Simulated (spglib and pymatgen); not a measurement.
**Cs₃SnPSe₇ structure problem**

Space group P-1 (No. 2); a = 7.745 Å, b = 10.249 Å, c = 12.763 Å, α = 79.53°, β = 88.33°, γ = 69.68°

```csv
atom,site,symmetry,x,y,z
Cs,2i,1,0.3306,0.3807,0.5985
Cs,2i,1,0.6267,0.6879,0.0215
Cs,2i,1,0.9434,0.0287,0.2000
Sn,2i,1,0.4049,0.0765,0.3664
P,2i,1,0.2196,0.5583,0.2220
Se,2i,1,0.6740,0.0951,0.4727
Se,2i,1,0.5310,0.0165,0.8023
Se,2i,1,0.0765,0.2694,0.3724
Se,2i,1,0.0321,0.4262,0.2062
Se,2i,1,0.1436,0.6685,0.3565
Se,2i,1,0.1334,0.6913,0.0622
Se,2i,1,0.5032,0.4073,0.2364
```

**Question.** List the strongest reflections for Co Kα radiation (λ = 1.79026 Å).

**Answer.** Simulated powder pattern, Co Kα, λ = 1.79026 Å (kinematic, ideal powder, no thermal factors, no anomalous dispersion; the 30 strongest lines at most, above 1 %, up to 2θ = 90°):

| 2θ (°) | d (Å) | I/Imax (%) | hkl |
|---|---|---|---|
| 8.19 | 12.542 | 13 | (001) |
| 12.36 | 8.314 | 14 | (011) |
| 14.56 | 7.064 | 13 | (110) |
| 16.12 | 6.384 | 13 | (-1 0 1) |
| 21.34 | 4.834 | 13 | (-1 0 2)+(0 -1 2) |
| 21.89 | 4.715 | 16 | (021) |
| 23.10 | 4.471 | 11 | (1 1 -2) |
| 26.76 | 3.868 | 36 | (210) |
| 27.48 | 3.769 | 17 | (113) |
| 27.74 | 3.734 | 14 | (211) |
| 28.89 | 3.588 | 25 | (0 -1 3) |
| 29.27 | 3.543 | 17 | (1 2 -2) |
| 29.69 | 3.493 | 40 | (221) |
| 29.81 | 3.480 | 59 | (0 -2 2) |
| 29.98 | 3.461 | 100 | (023) |
| 31.34 | 3.314 | 14 | (2 2 -1) |
| 32.28 | 3.220 | 34 | (222) |
| 32.57 | 3.192 | 26 | (-2 0 2) |
| 33.02 | 3.150 | 38 | (030) |
| 34.39 | 3.028 | 43 | (-2 1 1) |
| 35.27 | 2.954 | 17 | (231) |
| 35.29 | 2.953 | 16 | (2 2 -2) |
| 35.63 | 2.926 | 20 | (1 2 -3) |
| 35.89 | 2.905 | 14 | (2 -1 1) |
| 38.84 | 2.692 | 16 | (203) |
| 41.81 | 2.508 | 25 | (005) |
| 42.14 | 2.490 | 12 | (2 -2 0) |
| 43.84 | 2.398 | 18 | (240) |
| 55.14 | 1.934 | 15 | (420) |
| 58.27 | 1.839 | 16 | (-2 3 4) |

Structure: Materials Project mp-1191952, relaxed with DFT. Analysis: spglib and pymatgen, 0.01 Å.
